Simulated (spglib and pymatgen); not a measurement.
Space group I4/mmm (No. 139); a = 3.8004 Å, b = 3.8004 Å, c = 11.0141 Å, α = 90.00°, β = 90.00°, γ = 90.00°

```csv
atom,site,symmetry,x,y,z
La,2a,4/mmm,0.0000,0.0000,0.0000
Co,4d,-4m2,0.0000,0.5000,0.2500
P,4e,4mm,0.0000,0.0000,0.3504
```

Task: What layers does a cut along (110) meet, and what is the surface unit cell?

Result: Surface mesh 5.375 Å × 6.128 Å, angle 116.0°, area 29.60 Å². The stacking repeats (up to a lateral shift) every 2.687 Å. Layers (atoms within 0.1 Å grouped), per mesh:

```tsv
layer	height (Å)	atoms	gap to next (Å)
1	0.00	Co2	1.34
2	1.34	La P2	1.34
```

Structure: Materials Project mp-4402, relaxed with DFT. Worked out with spglib and pymatgen to 0.01 Å.
